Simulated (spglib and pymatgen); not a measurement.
Space group Fm-3m (No. 225); a = b = c = 10.6142 Å, α = β = γ = 90.00°

| atom | site | symmetry | x | y | z |
|---|---|---|---|---|---|
| Lu | 8c | -43m | 0.2500 | 0.2500 | 0.2500 |
| Ni | 4a | m-3m | 0.0000 | 0.0000 | 0.0000 |
| Ni | 32f | .3m | 0.3872 | 0.3872 | 0.3872 |
| Ni | 48h | m.m2 | 0.0000 | 0.1686 | 0.1686 |
| B | 24e | 4m.m | 0.0000 | 0.0000 | 0.2721 |

### Question
Do the factor-group analysis of the Γ-point phonons.

### Answer
Point group m-3m, 29 atoms in the primitive cell, 87 modes. Γ = 3A1g + A2g + 4Eg + 4T1g + 6T2g + 2A2u + 2Eu + 9T1u + 4T2u. Acoustic: T1u. IR active: 8T1u. Raman active: 3A1g + 4Eg + 6T2g. Silent: A2g + 4T1g + 2A2u + 2Eu + 4T2u. (Labels as in phonopy's character tables, standard setting.)

The structure is the DFT-relaxed one (GGA, GGA+U or r2SCAN) of Materials Project entry mp-1193129. Analysis: spglib and pymatgen, 0.01 Å.
